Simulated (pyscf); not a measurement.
Thermochemistry of product channels of :N–F (SMILES [N]F) [triplet] + F–SiH₃ (SMILES F[SiH3]) on the triplet surface, in kJ/mol, from CCSD(T)/def2-TZVPP + ΔMP2(QZVPP) energies (ideal gas, 1 atm, RRHO with modes under 100 cm⁻¹ raised to 100, one conformer, R ln 2 for rigid chiral ones). Optimised with ωB97X-D3(BJ)/def2-SVP in PySCF. MP2 and CC: frozen core, UHF for open shells. ΔMP2 is the change of the MP2 total energy from the triple- to the quadruple-zeta basis.

```csv
products,ΔE,ΔH(298 K),ΔG(298 K),ΔG(900 K)
F–N=SiH₂ (SMILES FN=[SiH2]) + F• (SMILES [F]) + H• (SMILES [H]),+637.1,+619.6,+593.9,+533.5
:N–SiH₃ (SMILES [N][SiH3]) [triplet] + F–F (SMILES FF),+513.5,+509.1,+509.1,+507.6
F–NH–F (SMILES FNF) + SiH₂ (SMILES [SiH2]) [triplet],+416.8,+422.5,+417.8,+409.3
F–NH–SiH₂• (SMILES FN[SiH2]) + F• (SMILES [F]),+356.0,+363.9,+366.0,+366.2
•HN–F (SMILES [NH]F) + F–SiH₂• (SMILES F[SiH2]),+80.5,+83.5,+74.8,+57.8
NH (SMILES [NH]) [triplet] + F–SiH₂–F (SMILES F[SiH2]F),-291.2,-289.7,-287.5,-285.2
F–N•–SiH₃ (SMILES F[N][SiH3]) + F• (SMILES [F]),+370.9,+370.5,+373.8,+376.4
F–N•–F (SMILES F[N]F) + SiH₃• (SMILES [SiH3]),+361.3,+355.4,+351.1,+342.0
•HN–SiH₂–F (SMILES [NH][SiH2]F) + F• (SMILES [F]),-13.1,-7.4,-3.1,+1.0
```

These are energies of the channels, which say nothing of barriers. F–N=SiH₂ lies 549.7 kJ/mol over its isomer H₂N–Si:–F [singlet], and others may lie lower still (electronic energy, ωB97M-D3(BJ)). :N–SiH₃ [triplet] lies 289.7 kJ/mol over its isomer H₂N–SiH: [singlet], and others may lie lower still (electronic energy, ωB97M-D3(BJ)). SiH₂ [triplet] is an excited spin state, 91.7 kJ/mol over the singlet at ωB97X-D3(BJ). The CCSD(T) − MP2 part came from the unnamed code, without density fitting, on the same reference. Left out: orbital degeneracy and the spin-orbit lowering of F.
